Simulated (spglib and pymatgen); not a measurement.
**Y₂Co₁₇: a form to analyse**

This cell was written in a non-standard basis with a shifted origin.

```cif
data_Co34Y4
_chemical_formula_sum 'Co34 Y4'
_space_group_name_H-M_alt 'P 1'
_space_group_IT_number 1
_cell_length_a 8.32223
_cell_length_b 8.32223
_cell_length_c 11.64411
_cell_angle_alpha 110.938
_cell_angle_beta 135.620
_cell_angle_gamma 60.000
loop_
_space_group_symop_operation_xyz
  'x, y, z'
loop_
_atom_site_label
_atom_site_type_symbol
_atom_site_fract_x
_atom_site_fract_y
_atom_site_fract_z
_atom_site_occupancy
Co1 Co 0.18324 0.61294 0.07294 1
Co2 Co 0.33100 0.57140 0.34166 1
Co3 Co 0.89977 0.19192 0.07294 1
Co4 Co 0.47909 0.73777 0.82294 1
Co5 Co 0.35392 0.56709 0.57294 1
Co6 Co 0.79356 0.07096 0.80422 1
Co7 Co 0.03798 0.90444 0.21516 1
Co8 Co 0.62719 0.40458 0.30422 1
Co9 Co 0.60426 0.19192 0.07294 1
Co10 Co 0.62719 0.90414 0.30422 1
Co11 Co 0.92020 0.57110 0.43072 1
Co12 Co 0.79356 0.57140 0.80422 1
Co13 Co 0.75354 0.90444 0.93072 1
Co14 Co 0.35392 0.28362 0.57294 1
Co15 Co 0.05841 0.86260 0.57294 1
Co16 Co 0.97909 0.73777 0.82294 1
Co17 Co 0.66418 0.40458 0.84166 1
Co18 Co 0.47909 0.23777 0.82294 1
Co19 Co 0.97909 0.23777 0.32294 1
Co20 Co 0.47909 0.73777 0.32294 1
Co21 Co 0.97909 0.73777 0.32294 1
Co22 Co 0.20464 0.57110 0.71516 1
Co23 Co 0.60426 0.90845 0.07294 1
Co24 Co 0.29400 0.07096 0.80422 1
Co25 Co 0.33100 0.07096 0.34166 1
Co26 Co 0.05841 0.28362 0.57294 1
Co27 Co 0.18324 0.90845 0.07294 1
Co28 Co 0.77494 0.86260 0.57294 1
Co29 Co 0.77494 0.56709 0.57294 1
Co30 Co 0.12674 0.40458 0.30422 1
Co31 Co 0.83144 0.07096 0.34166 1
Co32 Co 0.16463 0.90414 0.84166 1
Co33 Co 0.89977 0.61294 0.07294 1
Co34 Co 0.16463 0.40458 0.84166 1
Y1 Y 0.72909 0.23777 0.57294 1
Y2 Y 0.39576 0.90444 0.57294 1
Y3 Y 0.56242 0.57110 0.07294 1
Y4 Y 0.22909 0.23777 0.07294 1
```

Question: Find the space group, the conventional cell and the occupied Wyckoff positions.

Answer: Hexagonal, point group 6/mmm, Pearson symbol hP38; the primitive cell holds 38 atoms. Sites, in one of the equivalent choices of origin:

Space group P6₃/mmc (No. 194); a = b = 8.3222 Å, c = 8.1441 Å, α = β = 90.00°, γ = 120.00°

```csv
atom,site,symmetry,x,y,z
Y,2d,-6m2,0.6667,0.3333,0.2500
Y,2b,-6m2,0.0000,0.0000,0.2500
Co,12j,m..,0.0459,0.3752,0.2500
Co,6g,.2/m.,0.5000,0.5000,0.5000
Co,4f,3m.,0.3333,0.6667,0.1078
Co,12k,.m.,0.3336,0.1668,0.0187
```

The structure is the DFT-relaxed one (GGA, GGA+U or r2SCAN) of Materials Project entry mp-570718. (spglib and pymatgen; tolerance 0.01 Å.)
